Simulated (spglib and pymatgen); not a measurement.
**Ba3WO6 in Fm-3m**

Space group Fm-3m (No. 225); a = b = c = 9.087 Å, α = β = γ = 90.00°

| atom | site | symmetry | x | y | z |
|---|---|---|---|---|---|
| Ba | 8c | -43m | 0.2500 | 0.2500 | 0.2500 |
| Ba | 4b | m-3m | 0.5000 | 0.5000 | 0.5000 |
| W | 4a | m-3m | 0.0000 | 0.0000 | 0.0000 |
| O | 24e | 4m.m | 0.0000 | 0.0000 | 0.2145 |

Problem. Generate every atomic position in the conventional cell.

Solution. 40 atoms, in fractional coordinates:

```json
[
 {"atom": "Ba", "x": "0.2500", "y": "0.2500", "z": "0.2500"},
 {"atom": "Ba", "x": "0.2500", "y": "0.2500", "z": "0.7500"},
 {"atom": "Ba", "x": "0.2500", "y": "0.7500", "z": "0.2500"},
 {"atom": "Ba", "x": "0.2500", "y": "0.7500", "z": "0.7500"},
 {"atom": "Ba", "x": "0.7500", "y": "0.2500", "z": "0.2500"},
 {"atom": "Ba", "x": "0.7500", "y": "0.2500", "z": "0.7500"},
 {"atom": "Ba", "x": "0.7500", "y": "0.7500", "z": "0.2500"},
 {"atom": "Ba", "x": "0.7500", "y": "0.7500", "z": "0.7500"},
 {"atom": "Ba", "x": "0.0000", "y": "0.0000", "z": "0.5000"},
 {"atom": "Ba", "x": "0.0000", "y": "0.5000", "z": "0.0000"},
 {"atom": "Ba", "x": "0.5000", "y": "0.0000", "z": "0.0000"},
 {"atom": "Ba", "x": "0.5000", "y": "0.5000", "z": "0.5000"},
 {"atom": "W", "x": "0.0000", "y": "0.0000", "z": "0.0000"},
 {"atom": "W", "x": "0.0000", "y": "0.5000", "z": "0.5000"},
 {"atom": "W", "x": "0.5000", "y": "0.0000", "z": "0.5000"},
 {"atom": "W", "x": "0.5000", "y": "0.5000", "z": "0.0000"},
 {"atom": "O", "x": "0.0000", "y": "0.0000", "z": "0.2145"},
 {"atom": "O", "x": "0.0000", "y": "0.0000", "z": "0.7855"},
 {"atom": "O", "x": "0.0000", "y": "0.2145", "z": "0.0000"},
 {"atom": "O", "x": "0.0000", "y": "0.2855", "z": "0.5000"},
 {"atom": "O", "x": "0.0000", "y": "0.5000", "z": "0.2855"},
 {"atom": "O", "x": "0.0000", "y": "0.5000", "z": "0.7145"},
 {"atom": "O", "x": "0.0000", "y": "0.7145", "z": "0.5000"},
 {"atom": "O", "x": "0.0000", "y": "0.7855", "z": "0.0000"},
 {"atom": "O", "x": "0.2145", "y": "0.0000", "z": "0.0000"},
 {"atom": "O", "x": "0.2145", "y": "0.5000", "z": "0.5000"},
 {"atom": "O", "x": "0.2855", "y": "0.0000", "z": "0.5000"},
 {"atom": "O", "x": "0.2855", "y": "0.5000", "z": "0.0000"},
 {"atom": "O", "x": "0.5000", "y": "0.0000", "z": "0.2855"},
 {"atom": "O", "x": "0.5000", "y": "0.0000", "z": "0.7145"},
 {"atom": "O", "x": "0.5000", "y": "0.2145", "z": "0.5000"},
 {"atom": "O", "x": "0.5000", "y": "0.2855", "z": "0.0000"},
 {"atom": "O", "x": "0.5000", "y": "0.5000", "z": "0.2145"},
 {"atom": "O", "x": "0.5000", "y": "0.5000", "z": "0.7855"},
 {"atom": "O", "x": "0.5000", "y": "0.7145", "z": "0.0000"},
 {"atom": "O", "x": "0.5000", "y": "0.7855", "z": "0.5000"},
 {"atom": "O", "x": "0.7145", "y": "0.0000", "z": "0.5000"},
 {"atom": "O", "x": "0.7145", "y": "0.5000", "z": "0.0000"},
 {"atom": "O", "x": "0.7855", "y": "0.0000", "z": "0.0000"},
 {"atom": "O", "x": "0.7855", "y": "0.5000", "z": "0.5000"}
]
```

Structure: Materials Project mp-22086, relaxed with DFT. Analysis: spglib and pymatgen, 0.01 Å.
